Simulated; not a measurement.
**Hyperfine shifts in MgCrF6 from spin-polarised DFT**

How far does Cr shift the 19F and 25Mg resonances of MgCrF6 at 340 K?

Method: DFT, PBEsol+U, plane-wave PAW, default files (PAW set soft_2), collinear spin, scalar-relativistic.

## Step 1: Starting point

It takes space group R-3 (No. 148, trigonal). The conventional cell has a = 5.091 Å, b = 5.091 Å, c = 13.143 Å, α = 90.00°, β = 90.00°, γ = 120.00°. Nearest to Cr lie 6 F at 1.83 Å. Nearest to Mg lie 6 F at 1.98 Å. F has 1 Cr at 1.83 Å and 1 Mg at 1.98 Å nearest. Nearest to F lie 1 Cr at 1.83 Å and 1 Mg at 1.98 Å. F has 1 Cr at 1.83 Å and 1 Mg at 1.98 Å nearest. Farther neighbours and most contacts between anions are not listed.

Coordinates:

```cif
data_structure
_symmetry_space_group_name_H-M 'R-3:H'
_symmetry_Int_Tables_number 148
_cell_length_a 5.0910
_cell_length_b 5.0910
_cell_length_c 13.1430
_cell_angle_alpha 90.000
_cell_angle_beta 90.000
_cell_angle_gamma 120.000
_cell_volume 295.01
loop_
_atom_site_label
_atom_site_type_symbol
_atom_site_symmetry_multiplicity
_atom_site_Wyckoff_symbol
_atom_site_fract_x
_atom_site_fract_y
_atom_site_fract_z
_atom_site_occupancy
Cr1 Cr 3 a 0.00000 0.00000 0.00000 1
Mg1 Mg 3 b 0.33333 0.66667 0.16667 1
F1 F 18 f 0.25983 0.31630 0.08059 1
```

The cell is an entry of the Crystallography Open Database; it need not be the form that is stable at ambient conditions. The run's cell holds 16 atoms, a multiple of the primitive cell, so that one ion can be reversed against another. The atoms were relaxed beforehand at this level of theory at fixed cell, with all moments parallel.

## Step 2: Saturated spin state

With all Cr moments parallel, the spin density at each nucleus is that of the fully magnetised paramagnet. A Hubbard U holds the open shell closer to the ion than the plain functional does, which changes how much spin reaches the ligands.

Contents of input.yaml:

```yaml
crystal:
  lattice:
    - [-5.091, 8.81787066, 0.0]
    - [-5.091, 0.0, 0.0]
    - [-2.5455, 1.46964511, 4.381]
  atoms:
    - { symbol: Cr, position: [0.0, 0.0, 0.0], spin: 2.0 }
    - { symbol: Cr, position: [0.5, 0.0, 0.0], spin: 2.0 }
    - { symbol: Mg, position: [0.25, 0.5, 0.5] }
    - { symbol: Mg, position: [0.75, 0.5, 0.5] }
    - { symbol: F, position: [0.1178543068, 0.6595846422, 0.2417598134] }
    - { symbol: F, position: [0.6178543068, 0.6595846422, 0.2417598134] }
    - { symbol: F, position: [0.3297952253, 0.862947939, 0.2417518795] }
    - { symbol: F, position: [0.8297952253, 0.862947939, 0.2417518795] }
    - { symbol: F, position: [0.4314724361, 0.2357053558, 0.2417613115] }
    - { symbol: F, position: [0.9314724361, 0.2357053558, 0.2417613115] }
    - { symbol: F, position: [0.3821456932, 0.3404153578, 0.7582401866] }
    - { symbol: F, position: [0.8821456932, 0.3404153578, 0.7582401866] }
    - { symbol: F, position: [0.1702047747, 0.137052061, 0.7582481205] }
    - { symbol: F, position: [0.6702047747, 0.137052061, 0.7582481205] }
    - { symbol: F, position: [0.0685275639, 0.7642946442, 0.7582386885] }
    - { symbol: F, position: [0.5685275639, 0.7642946442, 0.7582386885] }
magnetization:
  spin_polarized: true
kpoints:
  mp_grid: { grid: [3, 6, 5] }
scf:
  lower_state_search: "off"
  occupations: { method: fermi_dirac, width: 0.02 }
hamiltonian:
  xc: pbesol
  hubbard: [{ species: Cr, l: d, u_eff: 3.7 }]
output:
  efg:
    contact_densities: true
    quadrupole_moments_barn: { Cr: -0.15, Mg: 0.1994 }
  forces: false
  write_density: true
  write_potential: true
  elf: true
  volumetric_format: npy
```

Launch:

```
$ dft run input.yaml --threads 4 --pin off --max-ram 8192MiB --backend cpu --events-out ev --progress --plain --runs-dir out
```

Numbers of over 12 decimals in the logs are rounded to 6 here.

Log:

```text
[a pick of lines, long numbers rounded; other set-up, energy and force rows are left out]
Functional definition: PBEsol
Crystal: 16 atoms, lattice volume = 196.671 Å³
Basis set: ecut = 420 eV, 3855 PW (Γ)
Symmetry: 4 space group operations
Magnetic group: BNS 148.17 (UNI 1247), of the structure as read, at distance tolerance 5.8e-5 Å
k-points: 46 of 90
Functional: x = pbesol(κ = 0.804, μ = 0.123457), c = pbesol(β = 0.046)
SCF iter   1: F=—  HF=-20136.759686 eV  |F-HF|=—  |Δ(HF+E_count)|=         —  Δρ=8.70e-2 (↑8.70e-2 ↓6.05e-2)  dr2=4.00e1  dr2_m=6.08e-1  M=4.000 μB ∫|m|=5.301 μB  β_m=1.00  ethr=3.10e-3  ⟨swp⟩=6.0  Hψ=28596  notcnv=0  defer=194
preconditioner: auto → Kerker (q_TF=auto, 2.553 Å⁻¹)  [metal: Δε(μ)=0.001 eV  Ē_g=14.520 eV  σ=0.020 eV  W_gap=0.01  n_scr=56 (ndim 8)  ℏωp=26.5 eV  f_vac=0.121  D(μ)=14.16/eV (n_scr^D=140)]
SCF iter   2: F=—  HF=-20132.663406 eV  |F-HF|=—  |Δ(HF+E_count)|=    4.10e0  Δρ=2.88e-2 (↑2.88e-2 ↓2.42e-2)  dr2=3.79e0  dr2_m=9.62e-2  M=4.000 μB ∫|m|=4.955 μB  β_m=1.00  ethr=3.10e-3  ⟨swp⟩=3.0  Hψ=16174  notcnv=0  defer=932
SCF iter   3: F=—  HF=-20133.341715 eV  |F-HF|=—  |Δ(HF+E_count)|=   6.78e-1  Δρ=2.29e-2 (↑2.29e-2 ↓1.86e-2)  dr2=2.45e0  dr2_m=5.01e-2  M=4.000 μB ∫|m|=5.040 μB  β_m=1.00  ethr=2.87e-3  ⟨swp⟩=2.0  Hψ=8761  notcnv=0  defer=932
SCF iter   4: F=—  HF=-20133.749341 eV  |F-HF|=—  |Δ(HF+E_count)|=   4.08e-1  Δρ=1.91e-2 (↑1.91e-2 ↓1.04e-2)  dr2=1.30e0  dr2_m=4.53e-2  M=4.000 μB ∫|m|=5.216 μB  β_m=1.00  ethr=1.86e-3  ⟨swp⟩=3.0  Hψ=14192  notcnv=0  defer=932
SCF iter   5: F=—  HF=-20133.726936 eV  |F-HF|=—  |Δ(HF+E_count)|=   2.24e-2  Δρ=6.31e-3 (↑5.44e-3 ↓6.31e-3)  dr2=1.87e-1  dr2_m=1.30e-2  M=4.000 μB ∫|m|=5.032 μB  β_m=0.30  ethr=9.83e-4  ⟨swp⟩=2.1  Hψ=8943  notcnv=0  defer=936
SCF iter   6: F=—  HF=-20133.936228 eV  |F-HF|=—  |Δ(HF+E_count)|=   2.09e-1  Δρ=7.69e-3 (↑7.69e-3 ↓2.91e-3)  dr2=1.25e-1  dr2_m=3.13e-2  M=4.000 μB ∫|m|=4.878 μB  β_m=0.30  ethr=1.42e-4  ⟨swp⟩=2.5  Hψ=14434  notcnv=0  defer=1060
SCF iter   7: F=—  HF=-20134.061284 eV  |F-HF|=—  |Δ(HF+E_count)|=   1.25e-1  Δρ=4.41e-3 (↑4.41e-3 ↓2.86e-3)  dr2=2.30e-2  dr2_m=1.89e-2  M=4.000 μB ∫|m|=4.831 μB  β_m=0.30  ethr=9.48e-5  ⟨swp⟩=2.5  Hψ=13188  notcnv=0  defer=1104
SCF iter   8: F=—  HF=-20134.141626 eV  |F-HF|=—  |Δ(HF+E_count)|=   8.03e-2  Δρ=4.27e-3 (↑1.94e-3 ↓4.27e-3)  dr2=4.03e-2  dr2_m=8.99e-3  M=4.000 μB ∫|m|=4.810 μB  β_m=0.30  ethr=1.74e-5  ⟨swp⟩=3.0  Hψ=14858  notcnv=0  defer=1104
SCF iter   9: F=—  HF=-20134.174885 eV  |F-HF|=—  |Δ(HF+E_count)|=   3.33e-2  Δρ=4.10e-3 (↑4.10e-3 ↓1.42e-3)  dr2=1.67e-2  dr2_m=1.28e-2  M=4.000 μB ∫|m|=4.726 μB  β_m=0.30  ethr=1.74e-5  ⟨swp⟩=2.5  Hψ=13339  notcnv=0  defer=1104
SCF iter  10: F=—  HF=-20134.200684 eV  |F-HF|=—  |Δ(HF+E_count)|=   2.58e-2  Δρ=3.13e-3 (↑3.13e-3 ↓1.46e-3)  dr2=7.14e-3  dr2_m=9.27e-3  M=4.000 μB ∫|m|=4.687 μB  β_m=0.30  ethr=1.27e-5  ⟨swp⟩=2.5  Hψ=11855  notcnv=0  defer=1104
[...]
SCF iter  12: F=—  HF=-20134.224334 eV  |F-HF|=—  |Δ(HF+E_count)|=   7.95e-3  Δρ=2.20e-3 (↑2.20e-3 ↓1.23e-3)  dr2=2.84e-3  dr2_m=5.23e-3  M=4.000 μB ∫|m|=4.621 μB  β_m=0.30  ethr=5.41e-6  ⟨swp⟩=2.0  Hψ=9010  notcnv=0  defer=1104
SCF iter  13: F=—  HF=-20134.229409 eV  |F-HF|=—  |Δ(HF+E_count)|=   5.08e-3  Δρ=1.72e-3 (↑1.72e-3 ↓1.20e-3)  dr2=1.18e-3  dr2_m=3.82e-3  M=4.000 μB ∫|m|=4.597 μB  β_m=0.61  ethr=2.15e-6  ⟨swp⟩=2.0  Hψ=8872  notcnv=0  defer=1104
SCF iter  14: F=—  HF=-20134.238585 eV  |F-HF|=—  |Δ(HF+E_count)|=   9.18e-3  Δρ=1.05e-3 (↑1.05e-3 ↓2.05e-4)  dr2=1.64e-3  dr2_m=6.91e-4  M=4.000 μB ∫|m|=4.510 μB  β_m=0.66  ethr=8.92e-7  ⟨swp⟩=2.1  Hψ=13537  notcnv=0  defer=1104
SCF iter  15: F=—  HF=-20134.239011 eV  |F-HF|=—  |Δ(HF+E_count)|=   4.26e-4  Δρ=3.45e-4 (↑1.98e-4 ↓3.45e-4)  dr2=3.81e-4  dr2_m=2.72e-5  M=4.000 μB ∫|m|=4.479 μB  β_m=0.79  ethr=8.92e-7  ⟨swp⟩=2.1  Hψ=13816  notcnv=0  defer=1104
SCF iter  16: F=—  HF=-20134.239073 eV  |F-HF|=—  |Δ(HF+E_count)|=   6.23e-5  Δρ=1.01e-4 (↑4.75e-5 ↓1.01e-4)  dr2=3.15e-5  dr2_m=2.30e-6  M=4.000 μB ∫|m|=4.477 μB  β_m=0.87  ethr=2.89e-7  ⟨swp⟩=2.0  Hψ=12328  notcnv=0  defer=1104
SCF iter  17: F=—  HF=-20134.238895 eV  |F-HF|=—  |Δ(HF+E_count)|=   1.79e-4  Δρ=2.04e-5 (↑2.04e-5 ↓9.79e-6)  dr2=1.02e-6  dr2_m=1.02e-7  M=4.000 μB ∫|m|=4.475 μB  β_m=0.85  ethr=2.38e-8  ⟨swp⟩=2.0  Hψ=12449  notcnv=0  defer=1104
SCF iter  18: F=—  HF=-20134.238895 eV  |F-HF|=—  |Δ(HF+E_count)|=   7.07e-7  Δρ=1.23e-5 (↑1.23e-5 ↓6.03e-6)  dr2=6.47e-7  dr2_m=5.14e-8  M=4.000 μB ∫|m|=4.475 μB  β_m=0.93  ethr=7.73e-10  ⟨swp⟩=2.0  Hψ=12604  notcnv=0  defer=1104
SCF iter  19: F=—  HF=-20134.238896 eV  |F-HF|=—  |Δ(HF+E_count)|=   8.92e-7  Δρ=9.28e-6 (↑9.28e-6 ↓4.27e-6)  dr2=1.86e-7  dr2_m=3.06e-8  M=4.000 μB ∫|m|=4.475 μB  β_m=0.96  ethr=4.90e-10  ⟨swp⟩=2.0  Hψ=12420  notcnv=0  defer=1104
SCF iter  20: F=—  HF=-20134.238897 eV  |F-HF|=—  |Δ(HF+E_count)|=   4.85e-7  Δρ=9.05e-6 (↑9.05e-6 ↓4.40e-6)  dr2=2.28e-7  dr2_m=2.36e-8  M=4.000 μB ∫|m|=4.475 μB  β_m=0.98  ethr=7.58e-11  ⟨swp⟩=11.4  Hψ=28684  notcnv=0
SCF iter  21: F=-20134.238897 eV  HF=-20134.238897 eV  |F-HF|=2.89e-8  |Δ(HF+E_count)|=   2.61e-7  Δρ=5.88e-6 (↑5.88e-6 ↓3.61e-6)  dr2=7.50e-8  dr2_m=1.08e-8  M=4.000 μB ∫|m|=4.475 μB  ethr=7.58e-11  ⟨swp⟩=2.2  Hψ=23587  notcnv=0
SCF 1 converged in 21 iterations: F = -20134.238897 eV  dr2 = 7.50e-8
SCF converged after 21 iterations
Magnetization: 4.0000 μB (68.0000 up, 64.0000 down)
Absolute magnetization: 4.4972 μB (∫|ρ↑−ρ↓|, with the PAW one-centre terms)
Per-site moments (μB) at R_I (Å): [(1.649505, 0.753235), (1.649505, 0.753235), (0.000269236, 0.818189), (0.000269236, 0.818189), (-0.00519114, 0.753247), (-0.00519114, 0.753247), (-0.00512616, 0.753235), (-0.00512616, 0.753235), (-0.00511856, 0.753243), (-0.00511856, 0.753243), (-0.00519114, 0.753247), (-0.00519114, 0.753247), (-0.00512616, 0.753235), (-0.00512616, 0.753235), (-0.00511856, 0.753243), (-0.00511856, 0.753243)]
Free energy (F): -20134.238897 eV
Fermi energy:    2.523362 eV
--- PAW observables at the nuclei: V_zz in 10²¹ V/m², potentials from the cell's mean, atoms counted from 1 ---
  atom   1  Cr V_zz =   +11.112201   η = 0.0034   by run symmetry: allowed   C_q = -40.3038 MHz
            electrostatic potential = -2848.788070 V   contact ρ = 76149.732642 e/Å³   contact ρ_s (e/Å³): all electrons -1.873700, valence +2.308042
  atom   2  Cr V_zz =   +11.112201   η = 0.0034   by run symmetry: allowed   C_q = -40.3038 MHz
            electrostatic potential = -2848.788070 V   contact ρ = 76149.732642 e/Å³   contact ρ_s (e/Å³): all electrons -1.873700, valence +2.308042
  atom   3  Mg V_zz =    -0.013353   η = 0.0371   by run symmetry: allowed   C_q = -0.0644 MHz
            electrostatic potential = -1098.949027 V   contact ρ = 7760.567770 e/Å³   contact ρ_s (e/Å³): all electrons +0.024298, valence +0.024912
  atom   4  Mg V_zz =    -0.013353   η = 0.0371   by run symmetry: allowed   C_q = -0.0644 MHz
            electrostatic potential = -1098.949027 V   contact ρ = 7760.567770 e/Å³   contact ρ_s (e/Å³): all electrons +0.024298, valence +0.024912
  atom   5  F  V_zz =   +11.731619   η = 0.2268   by run symmetry: allowed
            electrostatic potential = -734.258175 V   contact ρ = 3109.224077 e/Å³   contact ρ_s (e/Å³): all electrons -0.022734, valence -0.032893
  atom   6  F  V_zz =   +11.731619   η = 0.2268   by run symmetry: allowed
            electrostatic potential = -734.258175 V   contact ρ = 3109.224077 e/Å³   contact ρ_s (e/Å³): all electrons -0.022734, valence -0.032893
  atom   7  F  V_zz =   +11.732767   η = 0.2264   by run symmetry: allowed
            electrostatic potential = -734.259636 V   contact ρ = 3109.223607 e/Å³   contact ρ_s (e/Å³): all electrons -0.022713, valence -0.032741
  atom   8  F  V_zz =   +11.732767   η = 0.2264   by run symmetry: allowed
            electrostatic potential = -734.259636 V   contact ρ = 3109.223607 e/Å³   contact ρ_s (e/Å³): all electrons -0.022713, valence -0.032741
  atom   9  F  V_zz =   +11.733416   η = 0.2260   by run symmetry: allowed
            electrostatic potential = -734.259775 V   contact ρ = 3109.223432 e/Å³   contact ρ_s (e/Å³): all electrons -0.022738, valence -0.032753
  atom  10  F  V_zz =   +11.733416   η = 0.2260   by run symmetry: allowed
            electrostatic potential = -734.259775 V   contact ρ = 3109.223432 e/Å³   contact ρ_s (e/Å³): all electrons -0.022738, valence -0.032753
  atom  11  F  V_zz =   +11.731619   η = 0.2268   by run symmetry: allowed
            electrostatic potential = -734.258175 V   contact ρ = 3109.224077 e/Å³   contact ρ_s (e/Å³): all electrons -0.022734, valence -0.032893
  atom  12  F  V_zz =   +11.731619   η = 0.2268   by run symmetry: allowed
            electrostatic potential = -734.258175 V   contact ρ = 3109.224077 e/Å³   contact ρ_s (e/Å³): all electrons -0.022734, valence -0.032893
  atom  13  F  V_zz =   +11.732767   η = 0.2264   by run symmetry: allowed
            electrostatic potential = -734.259636 V   contact ρ = 3109.223607 e/Å³   contact ρ_s (e/Å³): all electrons -0.022713, valence -0.032741
  atom  14  F  V_zz =   +11.732767   η = 0.2264   by run symmetry: allowed
            electrostatic potential = -734.259636 V   contact ρ = 3109.223607 e/Å³   contact ρ_s (e/Å³): all electrons -0.022713, valence -0.032741
  atom  15  F  V_zz =   +11.733416   η = 0.2260   by run symmetry: allowed
            electrostatic potential = -734.259775 V   contact ρ = 3109.223432 e/Å³   contact ρ_s (e/Å³): all electrons -0.022738, valence -0.032753
  atom  16  F  V_zz =   +11.733416   η = 0.2260   by run symmetry: allowed
            electrostatic potential = -734.259775 V   contact ρ = 3109.223432 e/Å³   contact ρ_s (e/Å³): all electrons -0.022738, valence -0.032753
--- Band table (eV; the first three rows and the last of 92) ---
  k-point 0 ↑: bands = ["-70.9896", "-70.9895", "-69.4850", "-69.4850", "-42.6409", "-42.6409", "-42.2643", "-42.2641", "-42.2631", "-42.2631", "-36.4448", "-36.4446", "-36.4446", "-36.4446", "-36.4413", "-36.4413", "-19.8006", "-19.5178", "-19.1670", "-19.0137", "-18.9757", "-18.9612", "-18.9608", "-18.8767", "-18.8562", "-18.8559", "-18.8555", "-18.8155", "-3.3966", "-3.2750", "-3.0964", "-3.0961", "-2.9611", "-2.9 [...]
  k-point 1 ↑: bands = ["-70.9896", "-70.9895", "-69.4850", "-69.4850", "-42.6410", "-42.6410", "-42.2642", "-42.2641", "-42.2631", "-42.2631", "-36.4448", "-36.4446", "-36.4446", "-36.4446", "-36.4413", "-36.4413", "-19.7297", "-19.5100", "-19.1645", "-18.9939", "-18.9727", "-18.9723", "-18.9609", "-18.9595", "-18.8788", "-18.8445", "-18.8441", "-18.8400", "-3.4292", "-3.2083", "-3.1293", "-3.1289", "-2.9731", "-2.8 [...]
  k-point 2 ↑: bands = ["-70.9895", "-70.9895", "-69.4850", "-69.4849", "-42.6410", "-42.6410", "-42.2642", "-42.2641", "-42.2631", "-42.2631", "-36.4447", "-36.4446", "-36.4446", "-36.4446", "-36.4414", "-36.4413", "-19.5622", "-19.4993", "-19.1460", "-19.1415", "-18.9880", "-18.9876", "-18.9625", "-18.9485", "-18.9089", "-18.8911", "-18.8292", "-18.8288", "-3.6756", "-3.2285", "-3.2280", "-2.9601", "-2.7942", "-2.7 [...]
  k-point 45 ↓: bands = ["-69.4848", "-69.4846", "-68.8218", "-68.8218", "-40.9898", "-40.9898", "-39.9242", "-39.9242", "-39.9216", "-39.9216", "-36.4446", "-36.4446", "-36.4445", "-36.4445", "-36.4405", "-36.4405", "-19.6585", "-19.6063", "-19.0644", "-19.0160", "-18.9636", "-18.9415", "-18.9311", "-18.9078", "-18.8785", "-18.8739", "-18.8346", "-18.8297", "-3.1242", "-3.1197", "-2.6358", "-2.5891", "-2.5122", "-2. [...]
Occupation matrices written to <dir>
```

Run time: 41 s. Hardware: 4 threads of Arm Neoverse V2, shared host; peak memory 1.5 GiB.

The cell holds 4.00 μB on 2 Cr, so S = 1.00. The contact field is B = (2μ₀/3) μB ρ_s, 7.769 T for 1 e/Å³, and A_iso = γB/(2πS) sums over all ions. The valence part leaves out the polarisation of the shells that the files keep in the core (H has none; for Li and Na most or all inner electrons count as valence):

| site | atom | atoms in cell | links to Cr | field (T) | valence part (T) | A_iso (MHz) |
| --- | --- | --- | --- | --- | --- | --- |
| F | 5 | 12 | bonded to 1 Cr at 1.83 Å | -0.177 | -0.256 | -7.08 |
| Mg | 3 | 2 | 6 Cr through links of 148° (6) | 0.189 | 0.194 | -0.492 |

Spin density in the ab plane at fractional z = 0.242, with atoms of F within 0.2 Å of it.

Ten even steps from '_' (-0.049 e/Å³) to '@' (0.057 e/Å³), each cell a mean:
```
**++==========++%%%%--==********++==========**@@====++****
**++============--==__::++****++================::__==****
++==--==========--++##====****++--============--%%++==++**
++--..==##++======++**++==++++==::..##**========****====++
======++**++========++++============****++========++======
====++@@----======================%%##--==================
======++++========================++++====================
==========================================================
====================++==--======================++++======
====================++##--++++==================++****--++
++====================**--%%##++==================++**--@@
++======================..--**++====================--__++
====================++++==--======================++++====
++============++++====****++++++============++++==++****++
```
Columns run along a (10.2 Å), rows up along b (5.1 Å). Atoms in or near the plane, at fractional coordinates: F at (0.12, 0.66), F at (0.62, 0.66), F at (0.33, 0.86), F at (0.83, 0.86), F at (0.43, 0.24), F at (0.93, 0.24).

(Continued in part 2 of 2.)

[Logs are printed without paths, hosts, clocks, repeated set-up lines and the standing remarks that a program may print on its own settings, such as how far it seeks lower states.]

[Hosts, paths, dates, database ids (printed as entryN), source tags and the programs' standing remarks are cut or masked in the printed files.]
